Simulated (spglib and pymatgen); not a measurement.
```cif
data_La14Pd6
_chemical_formula_sum 'La14 Pd6'
_space_group_name_H-M_alt 'P63mc'
_space_group_IT_number 186
_space_group_name_Hall 'P 6c -2c'
_cell_length_a 10.35538
_cell_length_b 10.35538
_cell_length_c 6.62677
_cell_angle_alpha 90.000
_cell_angle_beta 90.000
_cell_angle_gamma 120.000
loop_
_atom_site_label
_atom_site_type_symbol
_atom_site_symmetry_multiplicity
_atom_site_Wyckoff_symbol
_atom_site_fract_x
_atom_site_fract_y
_atom_site_fract_z
_atom_site_occupancy
La1 La 2 b 0.66667 0.33333 0.04296 1
La2 La 6 c 0.25062 0.12531 0.25790 1
La3 La 6 c 0.07309 0.53655 0.05968 1
Pd1 Pd 6 c 0.18851 0.37703 0.30375 1
```

Q: Decompose the zone-centre vibrations into irreducible representations and say which are IR or Raman active.

A: Point group 6mm, 20 atoms in the primitive cell, 60 modes. Γ = 7A1 + 3A2 + 7B1 + 3B2 + 10E1 + 10E2. Acoustic: A1 + E1. IR active: 6A1 + 9E1. Raman active: 6A1 + 9E1 + 10E2. Silent: 3A2 + 7B1 + 3B2. (Labels as in phonopy's character tables, standard setting.)

Q: Can this crystal be polar, piezoelectric or chiral, and how many independent tensor components has it?

A: 
- Point group: 6mm
- Centre of inversion: no
- Chiral (Sohncke) group: no
- Spontaneous polarisation: allowed, components z
- Dielectric tensor: 2 independent; non-zero ε11, ε22, ε33
- Piezoelectric tensor: 3 independent; non-zero d15, d24, d31, d32, d33
- Elastic tensor: 5 independent; non-zero C11, C12, C13, C22, C23, C33, C44, C55, C66

(Cartesian frame: a along x, b in the xy plane; Voigt indices.)

Structure: Materials Project mp-1105925, relaxed with DFT. By spglib and pymatgen, symprec 0.01 Å.
